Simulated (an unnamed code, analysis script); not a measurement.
### FeGe: non-collinear orders

It takes space group P6/mmm (No. 191, hexagonal). Conventional cell: a = 4.998 Å, b = 4.998 Å, c = 4.116 Å, α = 90.00°, β = 90.00°, γ = 120.00°. Fe has 4 Fe at 2.50 Å and 6 Ge at 2.50 to 2.51 Å nearest. Nearest to Ge lie 6 Fe at 2.50 Å. Ge has 6 Fe at 2.51 Å nearest. Farther neighbours are not listed.

* method: PBE, PAW set soft_1; spinors, patterns of moment directions started one by one (and 2 further levels or steps)
* program: the unnamed code and analysis script 1
* settings of one run: cutoff 420 eV, 9×9×9 k-mesh, Fermi-Dirac occupations, smearing width 0.05 eV, patterns started 6
* notes: Without spin–orbit coupling only the angles between moments count. Only the listed patterns were tried. In doubt: the program’s search for lower states was switched off, so a lower magnetic state than those reached may exist.
* lowest state found: ferromagnetic
* mean cosine between nearest magnetic neighbours there: 1.0
* net moment of the lowest state: 4.19 μB a cell
* mean moment in the lowest state: 1.49 μB

The lowest state found is ferromagnetic, reached from the start «ferro», 127 meV a magnetic atom under the next one (coplanar compensated). 5 of the 6 converged starts end within 0.1 meV of the lowest.

Wall times in the study that this comes from, which may hold more runs than are used here (unnamed code, FeGe, 6 atoms, cutoff 420 eV), on shared hosts:

| run | level | k-mesh | hardware | runs | wall time |
| --- | --- | --- | --- | --- | --- |
| SCF | PBE, spin-polarised | 6×6×6 | 2 threads of Arm Neoverse V2 | 1 | 23 s |
| SCF, from a saved state | PBE, spin-polarised | 9×9×9 | 4 threads of Arm Neoverse V2 | 1 | 9.7 s |
| SCF | PBE, noncollinear | 9×9×9 | 2 threads of Arm Neoverse V2 | 6 | 1.8 to 12 min each |

Each time is that of one step. Some steps read the files of earlier runs, which need not all be listed here.

[Hosts, paths, dates, database ids (printed as entryN), source tags and the programs' standing remarks are cut or masked in the printed files.]
